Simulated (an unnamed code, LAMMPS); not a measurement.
# Water on h-BN, from a frame at 360 K (110 atoms): geometry optimisation, part 4 of 4

How does water on h-BN, from a frame at 360 K (110 atoms) relax, and what do bonds, charges and levels look like afterwards?

unnamed code; Kohn-Sham DFT, PBE+D3(BJ), PAW (set soft_2), plane waves.

The cell: 16 B, 16 N, 26 O and 52 H. The network of contacts between molecules at the start is that of the classical potential that made the cell. The Brillouin zone is sampled at Γ only, in a cell whose shortest periodic width is 9 Å.

So far. Step 4 (Relaxation): The relaxation changed the energy by -45.8 meV/atom, and atoms moved by 0.92 Å r.m.s., 2.9 Å at most.

## Step 7: Other settings

This functional strengthens the gradient correction of exchange, which tends to weaken binding against PBE. Changed here: hamiltonian.xc = "rpbe", magnetization.spin_polarized = true and starting moments = "other".

This step: Kohn-Sham DFT, RPBE+D3(BJ), PAW (set soft_2), plane waves (unnamed code).

input.yaml

```yaml
crystal:
  lattice:
    - [10.0, 0.0, 0.0]
    - [0.0, 8.66025, 0.0]
    - [0.0, 0.0, 12.40805]
  atoms:
    - { symbol: B, position: [0.0, 0.0, 0.0], spin: -2.0 }
    - { symbol: "N", position: [0.125, 0.08333, 0.0], spin: -4.0 }
    - { symbol: B, position: [0.125, 0.25, 0.0], spin: -0.5 }
    - { symbol: "N", position: [0.0, 0.33334, 0.0], spin: 1.0 }
    - { symbol: B, position: [0.0, 0.5, 0.0], spin: -0.5 }
    - { symbol: "N", position: [0.125, 0.58333, 0.0], spin: -1.0 }
    - { symbol: B, position: [0.125, 0.75, 0.0], spin: -0.5 }
    - { symbol: "N", position: [0.0, 0.83334, 0.0], spin: -0.5 }
    - { symbol: B, position: [0.25, 0.0, 0.0], spin: -0.5 }
    - { symbol: "N", position: [0.375, 0.08333, 0.0], spin: -1.0 }
    - { symbol: B, position: [0.375, 0.25, 0.0], spin: -1.0 }
    - { symbol: "N", position: [0.25, 0.33334, 0.0], spin: -2.0 }
    - { symbol: B, position: [0.25, 0.5, 0.0], spin: 1.0 }
    - { symbol: "N", position: [0.375, 0.58333, 0.0], spin: 0.5 }
    - { symbol: B, position: [0.375, 0.75, 0.0], spin: 2.0 }
    - { symbol: "N", position: [0.25, 0.83334, 0.0], spin: 0.5 }
    - { symbol: B, position: [0.5, 0.0, 0.0], spin: -1.0 }
    - { symbol: "N", position: [0.625, 0.08333, 0.0], spin: 0.5 }
    - { symbol: B, position: [0.625, 0.25, 0.0], spin: -4.0 }
    - { symbol: "N", position: [0.5, 0.33334, 0.0], spin: 0.5 }
    - { symbol: B, position: [0.5, 0.5, 0.0], spin: 0.5 }
    - { symbol: "N", position: [0.625, 0.58333, 0.0], spin: -0.5 }
    - { symbol: B, position: [0.625, 0.75, 0.0], spin: 1.0 }
    - { symbol: "N", position: [0.5, 0.83334, 0.0], spin: -4.0 }
    - { symbol: B, position: [0.75, 0.0, 0.0], spin: -1.0 }
    - { symbol: "N", position: [0.875, 0.08333, 0.0], spin: 4.0 }
    - { symbol: B, position: [0.875, 0.25, 0.0], spin: -0.5 }
    - { symbol: "N", position: [0.75, 0.33334, 0.0], spin: -1.0 }
    - { symbol: B, position: [0.75, 0.5, 0.0], spin: -4.0 }
    - { symbol: "N", position: [0.875, 0.58333, 0.0], spin: 0.5 }
    - { symbol: B, position: [0.875, 0.75, 0.0], spin: 2.0 }
    - { symbol: "N", position: [0.75, 0.83334, 0.0], spin: 1.0 }
    - { symbol: O, position: [0.13505, 0.46538, 0.29073], spin: 4.0 }
    - { symbol: H, position: [0.14225, 0.36284, 0.25413], spin: -4.0 }
    - { symbol: H, position: [0.22211, 0.52148, 0.28444], spin: -0.5 }
    - { symbol: O, position: [0.0194, 0.66369, 0.67274], spin: -4.0 }
    - { symbol: H, position: [0.00305, 0.61215, 0.60184], spin: 0.5 }
    - { symbol: H, position: [0.08113, 0.7533, 0.6623], spin: -1.0 }
    - { symbol: O, position: [0.6336, 0.29313, 0.69076], spin: -0.5 }
    - { symbol: H, position: [0.69577, 0.31724, 0.7516], spin: -4.0 }
    - { symbol: H, position: [0.65994, 0.35447, 0.62586], spin: -1.0 }
    - { symbol: O, position: [0.0703, 0.13053, 0.7443], spin: 0.5 }
    - { symbol: H, position: [0.12886, 0.04317, 0.76774], spin: 0.5 }
    - { symbol: H, position: [0.1269, 0.22238, 0.72684], spin: 0.5 }
    - { symbol: O, position: [0.29364, 0.57003, 0.55633], spin: 2.0 }
    - { symbol: H, position: [0.38381, 0.61891, 0.54926], spin: 2.0 }
    - { symbol: H, position: [0.22482, 0.63837, 0.52251], spin: -2.0 }
    - { symbol: O, position: [0.21075, 0.17696, 0.25512], spin: -0.5 }
    - { symbol: H, position: [0.26409, 0.24434, 0.30448], spin: 4.0 }
    - { symbol: H, position: [0.2094, 0.06913, 0.28392], spin: -0.5 }
    - { symbol: O, position: [0.83464, 0.44057, 0.26325], spin: 0.5 }
    - { symbol: H, position: [0.93118, 0.46493, 0.2509], spin: 1.0 }
    - { symbol: H, position: [0.78864, 0.53317, 0.29396], spin: 4.0 }
    - { symbol: O, position: [0.25314, 0.87057, 0.69616], spin: 4.0 }
    - { symbol: H, position: [0.31367, 0.95869, 0.67793], spin: 1.0 }
    - { symbol: H, position: [0.30331, 0.79274, 0.73986], spin: -4.0 }
    - { symbol: O, position: [0.74809, 0.42038, 0.51584], spin: 2.0 }
    - { symbol: H, position: [0.76836, 0.39581, 0.4388], spin: 1.0 }
    - { symbol: H, position: [0.82349, 0.48132, 0.54736], spin: 4.0 }
    - { symbol: O, position: [0.97525, 0.85944, 0.29765], spin: 2.0 }
    - { symbol: H, position: [0.07425, 0.84934, 0.30653], spin: -0.5 }
    - { symbol: H, position: [0.94584, 0.96303, 0.32421], spin: -0.5 }
    - { symbol: O, position: [0.72469, 0.72449, 0.29721], spin: 0.5 }
    - { symbol: H, position: [0.64571, 0.79476, 0.29106], spin: -4.0 }
    - { symbol: H, position: [0.80678, 0.77974, 0.27208], spin: 0.5 }
    - { symbol: O, position: [0.88417, 0.42418, 0.75257], spin: -4.0 }
    - { symbol: H, position: [0.94006, 0.51809, 0.73955], spin: 4.0 }
    - { symbol: H, position: [0.94258, 0.33045, 0.75238], spin: -2.0 }
    - { symbol: O, position: [0.82839, 0.02616, 0.71088], spin: -2.0 }
    - { symbol: H, position: [0.77614, 0.11602, 0.6828], spin: 1.0 }
    - { symbol: H, position: [0.9244, 0.05633, 0.71898], spin: -2.0 }
    - { symbol: O, position: [0.14027, 0.05417, 0.51127], spin: -2.0 }
    - { symbol: H, position: [0.05949, 0.12094, 0.50206], spin: -4.0 }
    - { symbol: H, position: [0.15347, 0.03106, 0.58951], spin: -1.0 }
    - { symbol: O, position: [0.01329, 0.6251, 0.46522], spin: 1.0 }
    - { symbol: H, position: [0.98351, 0.7199, 0.42596], spin: 4.0 }
    - { symbol: H, position: [0.05424, 0.55097, 0.41297], spin: 1.0 }
    - { symbol: O, position: [0.87516, 0.12936, 0.35812], spin: 1.0 }
    [... 26 atom lines left out ...]
    - { symbol: O, position: [0.38639, 0.55851, 0.26551], spin: 2.0 }
    - { symbol: H, position: [0.42218, 0.64589, 0.3096], spin: -4.0 }
    - { symbol: H, position: [0.43288, 0.55614, 0.19418], spin: -2.0 }
    - { symbol: O, position: [0.24878, 0.38621, 0.72859], spin: 2.0 }
    - { symbol: H, position: [0.23013, 0.47442, 0.77838], spin: 2.0 }
    - { symbol: H, position: [0.26114, 0.42616, 0.65363], spin: -2.0 }
kpoints:
  mp_grid: { grid: [1, 1, 1] }
hamiltonian:
  xc: rpbe
  dispersion: d3bj
scf:
  occupations: { method: fermi_dirac, width: 0.025 }
output:
  forces: true
  stress: true
  populations: intrinsic
  dos:
    method: { smearing: { sigma: 0.08 } }
    de: 0.1
    projected:
      site_lists:
        B: [B]
        H: [H]
        "N": ["N"]
        O: [O]
        solid: [0, 1, 2, 3, 4, 5, 6, 7, 8, 9, 10, 11, 12, 13, 14, 15, 16, 17, 18, 19, 20, 21, 22, 23, 24, 25, 26, 27, 28, 29, 30, 31]
        liquid: [32, 33, 34, 35, 36, 37, 38, 39, 40, 41, 42, 43, 44, 45, 46, 47, 48, 49, 50, 51, 52, 53, 54, 55, 56, 57, 58, 59, 60, 61, 62, 63, 64, 65, 66, 67, 68, 69, 70, 71, 72, 73, 74, 75, 76, 77, 78, 79, 80, 81, 82, 83, 84, 85, 86, 87, 88, 89, 90, 91, 92, 93, 94, 95, 96, 97, 98, 99, 100, 101, 102, 103, 104, 105, 106, 107, 108, 109]
  eigenvalues: true
magnetization:
  spin_polarized: true
```

Run with:

```sh
$ dft run input.yaml --threads 4 --pin off --max-ram 8192MiB --backend cpu --events-out ev --progress --plain --runs-dir out
```

Numbers of over 12 decimals in the logs are rounded to 6 here.

The program printed:

```text
[...]
Crystal: 110 atoms, lattice volume = 1074.568 Å³
Basis set: ecut = 420 eV, 21025 PW (Γ), exchange–correlation on 144×120×180 points (8 copies of the dense FFT grid, shifted against one another)
Bands: 374, of which v1, the nominal top of the filled ones, is band 168 counted from 1 (167 counted from 0)
Symmetry: 1 space group operations
[...]
k-points: 1
[... 12 lines on functional and potentials left out ...]
Starting moments: Σ|m| = 190.5 μB on 110 of 110 sites
[...]
SCF iter   1: F=—  HF=-24325.885629 eV  |F-HF|=—  |Δ(HF+E_count)|=         —  Δρ=1.31e-1 (↑1.31e-1 ↓1.30e-1)  dr2=1.44e2  dr2_m=1.34e2  M=-0.000 μB ∫|m|=16.555 μB  β_m=0.30  ethr=3.10e-3  ⟨swp⟩=6.0  Hψ=3608  notcnv=0  defer=127
[...]
spin=Collinear: Resta preconditioning applied to the charge; magnetization (m = ρ↑ − ρ↓) channel mixes plain (no charge-response kernel on spin).
SCF iter   2: F=—  HF=-24338.487386 eV  |F-HF|=—  |Δ(HF+E_count)|=    1.26e1  Δρ=9.21e-2 (↑9.21e-2 ↓8.98e-2)  dr2=3.76e1  dr2_m=7.19e1  M=0.000 μB ∫|m|=13.291 μB  β_m=0.30  ethr=3.10e-3  ⟨swp⟩=2.0  Hψ=1214  notcnv=0  defer=396
[...]
SCF iter   7: F=—  HF=-24375.042015 eV  |F-HF|=—  |Δ(HF+E_count)|=    1.93e0  Δρ=1.97e-2 (↑1.97e-2 ↓1.97e-2)  dr2=1.20e-3  dr2_m=3.82e0  M=0.000 μB ∫|m|=4.066 μB  β_m=0.30  ethr=5.70e-6  ⟨swp⟩=3.0  Hψ=1231  notcnv=0  defer=398
[...]
spin-set hold released at iteration 7 (site moments contracting): the magnetisation degrees of freedom join the quasi-Newton model from the next iteration; the mixer history was flushed
SCF iter   8: F=—  HF=-24376.123287 eV  |F-HF|=—  |Δ(HF+E_count)|=    1.08e0  Δρ=1.50e-2 (↑1.50e-2 ↓1.49e-2)  dr2=8.16e-4  dr2_m=2.20e0  M=0.000 μB ∫|m|=3.216 μB  β_m=0.65  ethr=3.56e-7  ⟨swp⟩=4.0  Hψ=1166  notcnv=0  defer=398
[...]
SCF iter  17: F=-24377.644676 eV  HF=-24377.644676 eV  |F-HF|=9.46e-11  |Δ(HF+E_count)|=   2.35e-9  Δρ=2.12e-7 (↑2.12e-7 ↓1.92e-7)  dr2=2.68e-10  dr2_m=3.27e-10  M=0.000 μB ∫|m|=0.000 μB  ethr=1.28e-12  ⟨swp⟩=2.5  Hψ=1513  notcnv=0
SCF 1 converged in 17 iterations: F = -24377.644676 eV  dr2 = 2.68e-10
[...]
WARN: the starting moments were not kept: the SCF closed with an absolute magnetisation of 5.6e-5 μB, where they sum to 190.5 μB in size (110 sites). That is at most 0.1 of that sum. Measured as dr2_m measures the in/out step, that magnetisation stands 7.0e-11 eV from none, [...]
SCF converged after 17 iterations
Magnetization: 0.0000 μB (168.0000 up, 168.0000 down)
Absolute magnetization: 0.0001 μB (∫|ρ↑−ρ↓|, with the PAW one-centre terms)
[...]
Per-site moments (μB) at R_I (Å): [(-3.372976288217325e-7, 0.595368), (3.4080253551948967e-7, 0.595386), (-2.14706757283371e-7, 0.595404), (9.069065552218328e-7, 0.595368), (-3.140514124642372e-8, 0.595368), [...]
Free energy (F): -24377.644676 eV
[...]
Internal energy: -24377.644676 eV  (E = F + TS)
E sigma→0 (E₀):  -24377.644676 eV
Fermi energy:    1.976141 eV
[...]
--- Forces (eV/Å), atoms counted from 1 ---
  atom   1  B     -0.08339406     0.16264229     0.04879771
  atom   2  N      0.16910343    -0.19186746    -0.05672081
  atom   3  B     -0.20032735    -0.00220943     0.06785886
  atom   4  N      0.14879917    -0.09452054     0.10660804
  atom   5  B     -0.25391674     0.03636538    -0.04833979
  atom   6  N      0.26384079    -0.18649553    -0.14736835
  atom   7  B     -0.23477763     0.26322258     0.04783863
  atom   8  N      0.12746890    -0.19550712    -0.08947823
  atom   9  B     -0.23080338     0.25257979     0.05260854
  atom  10  N      0.08135896    -0.13851952     0.11532614
  atom  11  B     -0.14323635     0.07560875     0.00886057
  atom  12  N      0.17403044     0.06660744    -0.08141451
  atom  13  B     -0.38740648    -0.07424608     0.14989929
  atom  14  N      0.11733667    -0.24247482     0.04679038
[...]
atom 109  H      0.25032889    -0.93018103    -1.28181787
  atom 110  H     -0.13312160     0.86403258     0.90473580
  max |Σ_I F_I| component: 1.18e-5 eV/Å
--- Stress (GPa, compression-positive) ---
       -1.398708       0.328240      -0.081841
        0.328240      -1.270874       0.149466
       -0.081841       0.149466      -2.077080
  P = ⅓ Tr σ = -1.5822 GPa (-15.822 kbar)
--- Band table (eV) ---
[...]
--- intrinsic populations: 110 sites ---
  site symbol       q [e]    m [muB]
     0      B      2.5909    -0.0000
     1      N      5.3982     0.0000
     2      B      2.5951    -0.0000
[...]
109      H      0.6123    -0.0000
  spilling = -0.000000 (of n_electrons = 336.000000)
```

Wall time 35 s (4 threads of Arm Neoverse V2, shared host); peak memory 2.4 GiB; 2.3 min of CPU time.

The program notes that starting moments were not kept.

Geometry and reference: those of the single point at the start.

Forces differ from those of the single point at the start by 53 meV/Å r.m.s., 11 % of their size; the pressure by +0.046 GPa and the gap by +0.19 eV. It took 3.7 times the reference's time (shared host, so rough).

## Step 8: What came out

```yaml
energy_change_in_the_relaxation: -45.78 meV/atom
r_m_s_displacement: 0.918 Å
largest_displacement: 2.898 Å
free_energy_per_atom: -220.6982 eV/atom
pressure: 0.4281 GPa
r_m_s_force_component: 0.00415 eV/Å
spacing_of_highest_filled_and_lowest_empty_level: 4.274 eV
wall_time_of_the_4_dft_runs: 5.5 min
```

Relaxation lowers the energy by 45.8 meV/atom and moves atoms by 0.92 Å r.m.s.; the r.m.s. force component goes from 0.49 to 0.0042 eV/Å, the pressure goes from -1.6 to 0.43 GPa, and the gap from 3.76 to 4.27 eV. By the final cutoffs no bond was broken or made. First to last step the energy falls by 5.036 eV; the largest move, 2.90 Å, is that of H107. The H-O bonds change most in mean length: from 1.000 Å (spread 0.000) to 0.991 Å (spread 0.009). Counting bonds as in the table, all B atoms have 3, all H atoms have 1, all N atoms have 3 and all O atoms have 2 bonded neighbours. The 26 water molecules hold 3.62 hydrogen bonds each to other water on average, with a mean O–O distance of 2.77 Å. Filled and empty levels are parted by 4.27 eV at Γ alone; the mesh holds the band edges only if they fold onto it, so the gap at this level can be narrower or closed, while semilocal functionals tend to narrow gaps against experiment.

Caveats: The network of contacts between molecules at the start is that of the classical potential that made the cell; in DFT atoms moved by 0.92 Å r.m.s.

[Logs are printed without paths, hosts, clocks, repeated set-up lines and the standing remarks that a program may print on its own settings, such as how far it seeks lower states.]

[Hosts, paths, dates, database ids (printed as entryN), source tags and the programs' standing remarks are cut or masked in the printed files.]
